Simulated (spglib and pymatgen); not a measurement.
# Sm$_{2}$Co$_{17}$H$_{3}$: a form to analyse

```
CELL_PARAMETERS angstrom
      4.22288     2.43808     4.04923
     -4.22288     2.43808     4.04923
      0.00000    -4.87616     4.04923
ATOMIC_POSITIONS crystal
  Sm 0.65507 0.65507 0.65507
  Sm 0.34493 0.34493 0.34493
  Co 0.00000 0.00000 0.50000
  Co 0.50000 0.00000 0.00000
  Co 0.00000 0.50000 0.00000
  Co 0.28262 0.71738 0.00000
  Co 0.71738 0.28262 0.00000
  Co 0.00000 0.28262 0.71738
  Co 0.00000 0.71738 0.28262
  Co 0.71738 0.00000 0.28262
  Co 0.28262 0.00000 0.71738
  Co 0.34455 0.34455 0.85635
  Co 0.65545 0.65545 0.14365
  Co 0.85635 0.34455 0.34455
  Co 0.14365 0.65545 0.65545
  Co 0.34455 0.85635 0.34455
  Co 0.65545 0.14365 0.65545
  Co 0.90378 0.90378 0.90378
  Co 0.09622 0.09622 0.09622
  H  0.50000 0.50000 0.00000
  H  0.00000 0.50000 0.50000
  H  0.50000 0.00000 0.50000
```

Question: Give the reciprocal lattice vectors (with 2π) and the volume of the Brillouin zone.

Answer: rows in 1/Å:
```
 0.7439   0.4295   0.5172
-0.7439   0.4295   0.5172
 0.0000  -0.8590   0.5172
```

Zone volume 0.9917 Å⁻³.

Question: How many irreducible k-points remain of a Γ-centred 6×6×6 mesh, with time reversal?

Answer: 32 of 216.

Structure: Materials Project mp-1191788, relaxed with DFT. By spglib and pymatgen, symprec 0.01 Å.
